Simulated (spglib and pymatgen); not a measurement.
Cs$_{2}$Tb$_{6}$Te$_{7}$N$_{2}$: monoclinic, a = 24.2878 Å, b = 4.2232 Å, c = 11.5359 Å, α = 90.00°, β = 103.71°, γ = 90.00°.

Q: Give the spacings of the planes (-1 -2 3) and (102) and the angle between them.

A: d(-1 -2 3) = 1.849 Å, d(102) = 5.183 Å, angle between normals 63.3°; both lie in the zone [-4 5 2].

Q: Give the spacings of the planes (322) and (3 0 -2) and the angle between them.

A: d(322) = 1.880 Å, d(3 0 -2) = 5.181 Å, angle between normals 98.8°; both lie in the zone [-2 6 -3].

Q: Compute d for (112) and (2 3 -1) and their interplanar angle.

A: d(112) = 3.274 Å, d(2 3 -1) = 1.392 Å, angle between normals 43.7°; both lie in the zone [-7 5 1].

Structure: Materials Project mp-646007, relaxed with DFT. Analysis: spglib and pymatgen, 0.01 Å.
